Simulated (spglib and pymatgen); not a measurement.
# CsGd(WO4)2 structure problem

Consider the following.

```cif
data_Cs2Gd2O16W4
_chemical_formula_sum 'Cs2 Gd2 W4 O16'
_space_group_name_H-M_alt 'P 1'
_space_group_IT_number 1
_cell_length_a 7.72146
_cell_length_b 7.72146
_cell_length_c 7.58141
_cell_angle_alpha 117.076
_cell_angle_beta 117.076
_cell_angle_gamma 89.425
loop_
_space_group_symop_operation_xyz
  'x, y, z'
loop_
_atom_site_label
_atom_site_type_symbol
_atom_site_fract_x
_atom_site_fract_y
_atom_site_fract_z
_atom_site_occupancy
Cs1 Cs 0.80192 0.19808 0.25000 1
Cs2 Cs 0.19808 0.80192 0.75000 1
Gd1 Gd 0.22411 0.77589 0.25000 1
Gd2 Gd 0.77589 0.22411 0.75000 1
W1 W 0.30248 0.31362 0.28141 1
W2 W 0.69752 0.68638 0.71859 1
W3 W 0.68638 0.69752 0.21859 1
W4 W 0.31362 0.30248 0.78141 1
O1 O 0.37934 0.25132 0.06367 1
O2 O 0.62066 0.74868 0.93633 1
O3 O 0.74868 0.62066 0.43633 1
O4 O 0.25132 0.37934 0.56367 1
O5 O 0.62384 0.93410 0.37214 1
O6 O 0.37616 0.06590 0.62786 1
O7 O 0.06590 0.37616 0.12786 1
O8 O 0.93410 0.62384 0.87214 1
O9 O 0.41248 0.62794 0.46676 1
O10 O 0.58752 0.37206 0.53324 1
O11 O 0.37206 0.58752 0.03324 1
O12 O 0.62794 0.41248 0.96676 1
O13 O 0.21726 0.05354 0.19925 1
O14 O 0.78274 0.94646 0.80075 1
O15 O 0.94646 0.78274 0.30075 1
O16 O 0.05354 0.21726 0.69925 1
```

### Question
Reduce this cell to its standard setting and name the space group.

### Answer
Monoclinic, point group 2/m, Pearson symbol mS48; the primitive cell holds 24 atoms. Sites, in one of the equivalent choices of origin:

Space group C2/c (No. 15); a = 10.9744 Å, b = 10.8649 Å, c = 7.5814 Å, α = 90.00°, β = 129.83°, γ = 90.00°

```tsv
atom	site	symmetry	x	y	z
Cs	4e	2	0.0000	0.1981	0.7500
Gd	4e	2	0.0000	0.2241	0.2500
W	8f	1	0.1919	0.4944	0.2186
O	8f	1	0.3153	0.0640	0.0637
O	8f	1	0.2790	0.3449	0.3721
O	8f	1	0.0202	0.3923	0.4668
O	8f	1	0.1354	0.0819	0.1993
```

Coordinates from mp-1213254 of the Materials Project (computed, not measured). Analysis: spglib and pymatgen, 0.01 Å.
